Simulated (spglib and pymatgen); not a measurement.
```cif
data_Au4Li4O8
_chemical_formula_sum 'Li4 Au4 O8'
_space_group_name_H-M_alt 'I4122'
_space_group_IT_number 98
_space_group_name_Hall 'I 4bw 2bw'
_cell_length_a 4.20950
_cell_length_b 4.20950
_cell_length_c 10.61263
_cell_angle_alpha 90.000
_cell_angle_beta 90.000
_cell_angle_gamma 90.000
loop_
_atom_site_label
_atom_site_type_symbol
_atom_site_symmetry_multiplicity
_atom_site_Wyckoff_symbol
_atom_site_fract_x
_atom_site_fract_y
_atom_site_fract_z
_atom_site_occupancy
Li1 Li 4 a 0.00000 0.00000 0.00000 1
Au1 Au 4 b 0.00000 0.00000 0.50000 1
O1 O 8 f 0.24507 0.75000 0.12500 1
```

**Question.** Treat the ions as point charges Li +1, Au +3, O -2: what are the Madelung potentials and the lattice sum per formula unit?

**Answer.** Ewald energy -100.50 eV per LiAuO2 (-9697 kJ/mol). Potentials: Li (4a) -15.93 V, Au (4b) -31.18 V, O (8f) 22.88 V (zero of potential: the cell average). This is the point-charge term alone, without repulsion, polarisation or covalency.

Structure: Materials Project mp-996959, relaxed with DFT. (spglib and pymatgen; tolerance 0.01 Å.)
